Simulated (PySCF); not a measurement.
Gas-phase reaction: N2 + 6 F ⇌ 2 NF3

Energies from PySCF (xtb for GFN2), thermal terms from the rigid-rotor harmonic-oscillator model, ideal gas at 1 bar. The comparison is the NASA 1993 polynomial table, which mixes measured and estimated data. After a fit of one offset per element over all species, the range-separated, M06-2X, PBE0/def2-QZVP and CCSD(T)/def2-TZVPP enthalpies, where run, lie to one side of the table for NF3 (-20 kJ/mol): a fault of the table's entry, another state or a shared error of the levels is possible; this was not checked at source. † marks an energy on the PBE0/def2-TZVP geometry and frequencies; other levels use their own. CCSD(T) freezes the core. 6-31G* has spherical d functions here. Open shells (unrestricted): F (multiplicity 2, electronic degeneracy 6); the rest are closed-shell singlets. GFN2 has no spin-polarisation term. Spin-orbit splitting is ignored; it lowers the true energy and changes the entropy of F. CCSD(T) isn't extrapolated to the basis-set limit; its ΔH°(298 K) is -560.5 kJ in def2-SVP and -675.3 kJ in def2-TZVPP. The harmonic model lacks anharmonicity and excited electronic states, which grow with temperature; levels with a mode under 35 cm⁻¹ are left out.

ΔH° and ΔS° at 298 K: table -740 kJ, -622 J/K; CCSD(T)/def2-SVP† -561 kJ, -635 J/K; GFN2-xTB -1104 kJ, -629 J/K; HF/6-31G* 167 kJ, -640 J/K; HF/def2-TZVP† 184 kJ, -635 J/K; M06-2X/def2-TZVP† -748 kJ, -635 J/K.

**Question.** With the heat capacities included, give log10 K at 500, 1000, 1600, 1800, 2000 K for each.

**Answer.** 
```json
[
 {"T (K)": "500", "table": "44.5", "CCSD(T)/def2-SVP†": "25.2", "GFN2-xTB": "82.3", "HF/6-31G*": "-51.2", "HF/def2-TZVP†": "-52.6", "M06-2X/def2-TZVP†": "44.7"},
 {"T (K)": "1000", "table": "5.3", "CCSD(T)/def2-SVP†": "-4.6", "GFN2-xTB": "24.3", "HF/6-31G*": "-43.1", "HF/def2-TZVP†": "-43.5", "M06-2X/def2-TZVP†": "5.2"},
 {"T (K)": "1600", "table": "-9.5", "CCSD(T)/def2-SVP†": "-15.8", "GFN2-xTB": "2.5", "HF/6-31G*": "-40.2", "HF/def2-TZVP†": "-40.1", "M06-2X/def2-TZVP†": "-9.7"},
 {"T (K)": "1800", "table": "-12.2", "CCSD(T)/def2-SVP†": "-17.9", "GFN2-xTB": "-1.5", "HF/6-31G*": "-39.6", "HF/def2-TZVP†": "-39.5", "M06-2X/def2-TZVP†": "-12.4"},
 {"T (K)": "2000", "table": "-14.3", "CCSD(T)/def2-SVP†": "-19.5", "GFN2-xTB": "-4.7", "HF/6-31G*": "-39.2", "HF/def2-TZVP†": "-39.0", "M06-2X/def2-TZVP†": "-14.6"}
]
```
Ten kJ in ΔG° is worth 1.04 decades in K at 500 K and 0.26 at 2000 K. Holding ΔH° and ΔS° at their 298 K values would give -13.2 (table), -18.5 (CCSD(T)/def2-SVP†), -4.0 (GFN2-xTB) at 2000 K.
